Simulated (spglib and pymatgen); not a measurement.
Space group Fm-3m (No. 225); a = b = c = 6.9922 Å, α = β = γ = 90.00°

```json
[
 {"atom": "Ca", "site": "8c", "symmetry": "-43m", "x": "0.2500", "y": "0.2500", "z": "0.2500"},
 {"atom": "Fe", "site": "4a", "symmetry": "m-3m", "x": "0.0000", "y": "0.0000", "z": "0.0000"},
 {"atom": "H", "site": "24e", "symmetry": "4m.m", "x": "0.0000", "y": "0.0000", "z": "0.2280"}
]
```

Task: Expand the sites to the full conventional cell.

Result: 36 atoms, in fractional coordinates:

```json
[
 {"atom": "Ca", "x": "0.2500", "y": "0.2500", "z": "0.2500"},
 {"atom": "Ca", "x": "0.2500", "y": "0.2500", "z": "0.7500"},
 {"atom": "Ca", "x": "0.2500", "y": "0.7500", "z": "0.2500"},
 {"atom": "Ca", "x": "0.2500", "y": "0.7500", "z": "0.7500"},
 {"atom": "Ca", "x": "0.7500", "y": "0.2500", "z": "0.2500"},
 {"atom": "Ca", "x": "0.7500", "y": "0.2500", "z": "0.7500"},
 {"atom": "Ca", "x": "0.7500", "y": "0.7500", "z": "0.2500"},
 {"atom": "Ca", "x": "0.7500", "y": "0.7500", "z": "0.7500"},
 {"atom": "Fe", "x": "0.0000", "y": "0.0000", "z": "0.0000"},
 {"atom": "Fe", "x": "0.0000", "y": "0.5000", "z": "0.5000"},
 {"atom": "Fe", "x": "0.5000", "y": "0.0000", "z": "0.5000"},
 {"atom": "Fe", "x": "0.5000", "y": "0.5000", "z": "0.0000"},
 {"atom": "H", "x": "0.0000", "y": "0.0000", "z": "0.2280"},
 {"atom": "H", "x": "0.0000", "y": "0.0000", "z": "0.7720"},
 {"atom": "H", "x": "0.0000", "y": "0.2280", "z": "0.0000"},
 {"atom": "H", "x": "0.0000", "y": "0.2720", "z": "0.5000"},
 {"atom": "H", "x": "0.0000", "y": "0.5000", "z": "0.2720"},
 {"atom": "H", "x": "0.0000", "y": "0.5000", "z": "0.7280"},
 {"atom": "H", "x": "0.0000", "y": "0.7280", "z": "0.5000"},
 {"atom": "H", "x": "0.0000", "y": "0.7720", "z": "0.0000"},
 {"atom": "H", "x": "0.2280", "y": "0.0000", "z": "0.0000"},
 {"atom": "H", "x": "0.2280", "y": "0.5000", "z": "0.5000"},
 {"atom": "H", "x": "0.2720", "y": "0.0000", "z": "0.5000"},
 {"atom": "H", "x": "0.2720", "y": "0.5000", "z": "0.0000"},
 {"atom": "H", "x": "0.5000", "y": "0.0000", "z": "0.2720"},
 {"atom": "H", "x": "0.5000", "y": "0.0000", "z": "0.7280"},
 {"atom": "H", "x": "0.5000", "y": "0.2280", "z": "0.5000"},
 {"atom": "H", "x": "0.5000", "y": "0.2720", "z": "0.0000"},
 {"atom": "H", "x": "0.5000", "y": "0.5000", "z": "0.2280"},
 {"atom": "H", "x": "0.5000", "y": "0.5000", "z": "0.7720"},
 {"atom": "H", "x": "0.5000", "y": "0.7280", "z": "0.0000"},
 {"atom": "H", "x": "0.5000", "y": "0.7720", "z": "0.5000"},
 {"atom": "H", "x": "0.7280", "y": "0.0000", "z": "0.5000"},
 {"atom": "H", "x": "0.7280", "y": "0.5000", "z": "0.0000"},
 {"atom": "H", "x": "0.7720", "y": "0.0000", "z": "0.0000"},
 {"atom": "H", "x": "0.7720", "y": "0.5000", "z": "0.5000"}
]
```

The structure is the DFT-relaxed one (GGA, GGA+U or r2SCAN) of Materials Project entry mp-1205964. By spglib and pymatgen, symprec 0.01 Å.
